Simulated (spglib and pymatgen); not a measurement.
Space group I4/mmm (No. 139); a = 3.5486 Å, b = 3.5486 Å, c = 10.3352 Å, α = 90.00°, β = 90.00°, γ = 90.00°

```json
[
 {"atom": "Dy", "site": "2a", "symmetry": "4/mmm", "x": "0.0000", "y": "0.0000", "z": "0.0000"},
 {"atom": "Ni", "site": "4d", "symmetry": "-4m2", "x": "0.0000", "y": "0.5000", "z": "0.2500"},
 {"atom": "B", "site": "4e", "symmetry": "4mm", "x": "0.0000", "y": "0.0000", "z": "0.3557"},
 {"atom": "C", "site": "2b", "symmetry": "4/mmm", "x": "0.0000", "y": "0.0000", "z": "0.5000"}
]
```

**Question.** Compute the powder pattern for Cu Kα radiation (λ = 1.54184 Å).

**Answer.** Simulated powder pattern, Cu Kα, λ = 1.54184 Å (kinematic, ideal powder, no thermal factors, no anomalous dispersion; the 30 strongest lines at most, above 1 %, up to 2θ = 90°):

```csv
2θ (°),d (Å),I/Imax (%),hkl
17.16,5.168,2.7,(002)
26.56,3.356,63,(101)
34.72,2.584,34,(004)
35.79,2.509,2.6,(110)
36.35,2.472,40,(103)
39.94,2.257,100,(112)
51.14,1.786,13,(105)
51.51,1.774,26,(200)
58.87,1.569,15,(211)
63.62,1.463,23,(204)
64.67,1.441,15,(213)
65.76,1.420,23,(116)
68.88,1.363,4.5,(107)
73.27,1.292,4.2,(008)
75.53,1.259,8.6,(215)
75.83,1.255,7.9,(220)
81.99,1.175,3.0,(301)
86.17,1.129,9.6,(224)
87.12,1.119,3.5,(303)
89.34,1.097,19,(312)
89.76,1.093,3.0,(109)
```

The structure is the DFT-relaxed one (GGA, GGA+U or r2SCAN) of Materials Project entry mp-6223. By spglib and pymatgen, symprec 0.01 Å.
